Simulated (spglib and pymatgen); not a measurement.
# Cs$_{2}$AgAuBr$_{6}$: a form to analyse

```yaml
crystal:
  lattice:
    - [0.00000, 5.48955, 5.48955]
    - [5.48955, 0.00000, 5.48955]
    - [5.48955, 5.48955, 0.00000]
  atoms:
    - { symbol: Cs, position: [0.75000, 0.75000, 0.75000] }
    - { symbol: Cs, position: [0.25000, 0.25000, 0.25000] }
    - { symbol: Ag, position: [0.50000, 0.50000, 0.50000] }
    - { symbol: Au, position: [0.00000, 0.00000, 0.00000] }
    - { symbol: Br, position: [0.75292, 0.24708, 0.24708] }
    - { symbol: Br, position: [0.24708, 0.75292, 0.75292] }
    - { symbol: Br, position: [0.24708, 0.75292, 0.24708] }
    - { symbol: Br, position: [0.75292, 0.24708, 0.75292] }
    - { symbol: Br, position: [0.24708, 0.24708, 0.75292] }
    - { symbol: Br, position: [0.75292, 0.75292, 0.24708] }
```

Problem. Give the reciprocal lattice vectors (with 2π) and the volume of the Brillouin zone.

Solution. rows in 1/Å:
```
-0.5723   0.5723   0.5723
 0.5723  -0.5723   0.5723
 0.5723   0.5723  -0.5723
```

Zone volume 0.7497 Å⁻³.

Problem. How many irreducible k-points remain of a Γ-centred 6×6×6 mesh, with time reversal?

Solution. 16 of 216.

Structure: Materials Project mp-1113575, relaxed with DFT. (spglib and pymatgen; tolerance 0.01 Å.)
